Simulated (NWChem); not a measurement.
System: CH₂Cl₂GeO; SMILES O=[CH][GeH]([Cl])[Cl]

```xyz
7

O      0.0544    -2.8449     0.0000
C      0.6416    -1.7899     0.0000
Ge    -0.3803    -0.0383     0.0000
Cl     0.2363     1.0774    -1.7664
Cl     0.2363     1.0774     1.7664
H      1.7719    -1.7143     0.0000
H     -1.9207    -0.1929     0.0000
```
Atoms are numbered in this order, from 1.

All runs: NWChem. Medium grid unless said otherwise, to which SCAN and Minnesota functionals are sensitive. Coordinates come from a PBE-D3(BJ)/def2-SVP optimisation. Hybrids' shares of exact exchange are those that their runs print; pure functionals count as 0. The functionals differ in more than this share.

```csv
row,share of exact exchange,orbital gap (eV)
PBE/def2-SVP,0.00,2.87
RPBE/def2-SVP,0.00,2.92
B3LYP/def2-SVP,0.20,4.94
B97-2/def2-SVP,0.21,5.08
r2SCAN0/def2-SVP,0.25,5.69
MPW1K/def2-SVP,0.43,7.23
BHandHLYP/def2-SVP,0.50,7.98
Hartree-Fock/def2-SVP,1.00,withheld
```

Q: Fit a straight line of the last column on the one before it, predict the withheld value, and compare with the run.

A: 
1. Means of the 7 shown rows: x = 0.227, y = 5.244. Slope Σ(x − x̄)(y − ȳ)/Σ(x − x̄)² = 2.238/0.2203 = 10.16; intercept 2.937.
2. The shown rows scatter about the line by 0.091 (root mean square); the largest residual is +0.21, at r2SCAN0/def2-SVP.
3. At x = 1.00 (Hartree-Fock/def2-SVP; beyond the shown range) the line gives 13.10.
4. The run gives 13.00, -0.10 from the line, 1.1 times the scatter.
